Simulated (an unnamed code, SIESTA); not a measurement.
# Code comparison for InP (P1, 2 atoms in the cell)

Self-consistent single point.

```xyz
2
Lattice="0.0000 2.9520 2.9520 2.9520 0.0000 2.9520 2.9520 2.9520 0.0000" Properties=species:S:1:pos:R:3 pbc="T T T"
In    -0.0031    -0.0054    -0.0062
P      1.4791     1.4814     1.4822
```

Shared settings, as the unnamed code writes them: kpoints.mp_grid.grid = 8 8 8; magnetization.spin_orbit = true; scf.occupations.method = fermi_dirac; scf.occupations.width = 0.05 eV. Potentials and cutoffs stand in the table.

```tsv
code	model	pressure (GPa)	largest force (eV/Å)	cutoff
SIESTA	GGA PBE with spin-orbit coupling, numerical atomic orbitals DZP, PseudoDojo PBE fully relativistic norm-conserving potentials (rewritten from UPF to PSML)	–	0.138	grid 300 Ry
unnamed code	PBE with spin-orbit coupling, default PAW files	1.68	0.134	420 eV
```

A dash marks a value that a program does not give, or that is left out as unsure.

The spread over the programs that give each value: largest force within 0.004 eV/Å.

SIESTA uses small atom-centred bases, whose incompleteness enters pressures, forces and empty levels differently from a plane-wave cutoff.

The starting cell comes from a database of computed structures (which also holds hypothetical and non-ambient phases and stackings), without a prior relaxation at this level. Its atoms were displaced at random from the sites of space group no. 216.

Keys are those of the unnamed code.
